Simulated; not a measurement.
Input:

Input for the program:
```yaml
crystal:
  periodic: [false, false, false]
  atoms:
    - {symbol: B, position_ang: [-0.00000000, -0.00000000, -0.81583074]}
    - {symbol: N, position_ang: [0.00000000, 0.00000000, 0.38359459]}
    - {symbol: H, position_ang: [0.00000000, 0.00000000, 1.39399155]}
basis:
  gaussian:
    orbitals: def2-TZVPD
hamiltonian:
  xc: {name: wB97X-V}
total_charge: 1
output: {forces: true}
```

### Question
What final total energy does it print?

### Answer
-79.68294 Eh (wB97X-V/def2-TZVPD). The basis has 83 functions.
